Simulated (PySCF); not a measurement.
Gas-phase reaction: (CH₃)₂NH + C₂H₄ ⇌ CH₃CN + 2 CH₄

Energies from PySCF, thermal terms from the rigid-rotor harmonic-oscillator model, ideal gas at 1 bar. † marks an energy on the PBE0/def2-TZVP geometry and frequencies; other levels use their own. MP2 freezes the core. 6-31G* has spherical d functions here. All species are closed-shell singlets. B3LYP is the form with VWN-RPA correlation. MP2 isn't extrapolated to the basis-set limit; its ΔH°(298 K) is -134.3 kJ in def2-SVP and -126.2 kJ in def2-TZVPP. The harmonic model lacks anharmonicity and excited electronic states, which grow with temperature; levels with a mode under 35 cm⁻¹ are left out. Internal rotation in (CH₃)₂NH is treated as a harmonic vibration of one conformer, which makes the entropy rough.

```json
[
 {"level": "B3LYP/6-31G*", "ΔE electronic, kJ": "-106", "ΔH°(298 K), kJ": "-120", "ΔS°(298 K), J/K": "125", "ΔG°(1600 K), kJ": "-316"},
 {"level": "BLYP/def2-TZVP†", "ΔE electronic, kJ": "-119", "ΔH°(298 K), kJ": "-135", "ΔS°(298 K), J/K": "124", "ΔG°(1600 K), kJ": "-330"},
 {"level": "M06-2X/def2-TZVP†", "ΔE electronic, kJ": "-89", "ΔH°(298 K), kJ": "-105", "ΔS°(298 K), J/K": "124", "ΔG°(1600 K), kJ": "-300"},
 {"level": "MP2/def2-TZVPP†", "ΔE electronic, kJ": "-111", "ΔH°(298 K), kJ": "-126", "ΔS°(298 K), J/K": "124", "ΔG°(1600 K), kJ": "-322"},
 {"level": "PBE/def2-SVP", "ΔE electronic, kJ": "-77", "ΔH°(298 K), kJ": "-91", "ΔS°(298 K), J/K": "125", "ΔG°(1600 K), kJ": "-287"},
 {"level": "PBE/def2-TZVP†", "ΔE electronic, kJ": "-90", "ΔH°(298 K), kJ": "-105", "ΔS°(298 K), J/K": "124", "ΔG°(1600 K), kJ": "-301"},
 {"level": "PBE0/def2-TZVP", "ΔE electronic, kJ": "-80", "ΔH°(298 K), kJ": "-96", "ΔS°(298 K), J/K": "124", "ΔG°(1600 K), kJ": "-291"},
 {"level": "ωB97M-V/def2-TZVP†", "ΔE electronic, kJ": "-91", "ΔH°(298 K), kJ": "-107", "ΔS°(298 K), J/K": "124", "ΔG°(1600 K), kJ": "-302"},
 {"level": "ωB97X-V/def2-TZVP†", "ΔE electronic, kJ": "-86", "ΔH°(298 K), kJ": "-102", "ΔS°(298 K), J/K": "124", "ΔG°(1600 K), kJ": "-297"}
]
```
ΔH° is lowest at BLYP/def2-TZVP† and highest at PBE/def2-SVP. No reference value is set beside these.
